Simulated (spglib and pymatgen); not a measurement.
## DyCuSn in P6₃mc

```cif
data_Cu2Dy2Sn2
_chemical_formula_sum 'Dy2 Cu2 Sn2'
_space_group_name_H-M_alt 'P63mc'
_space_group_IT_number 186
_space_group_name_Hall 'P 6c -2c'
_cell_length_a 4.50265
_cell_length_b 4.50265
_cell_length_c 7.27343
_cell_angle_alpha 90.000
_cell_angle_beta 90.000
_cell_angle_gamma 120.000
loop_
_atom_site_label
_atom_site_type_symbol
_atom_site_symmetry_multiplicity
_atom_site_Wyckoff_symbol
_atom_site_fract_x
_atom_site_fract_y
_atom_site_fract_z
_atom_site_occupancy
Dy1 Dy 2 a 0.00000 0.00000 0.49525 1
Cu1 Cu 2 b 0.33333 0.66667 0.32149 1
Sn1 Sn 2 b 0.66667 0.33333 0.22587 1
```

Task: Describe the stacking of atomic layers parallel to (110) and the surface mesh of an ideal cut.

Result: Surface mesh 7.273 Å × 7.799 Å, angle 90.0°, area 56.72 Å². The stacking repeats (up to a lateral shift) every 2.251 Å. Layers (atoms within 0.1 Å grouped), per mesh:

| layer | height (Å) | atoms | gap to next (Å) |
|---|---|---|---|
| 1 | 0.00 | Cu2 Sn2 Dy2 | 2.25 |

Structure: Materials Project mp-22188, relaxed with DFT. Analysis: spglib and pymatgen, 0.01 Å.
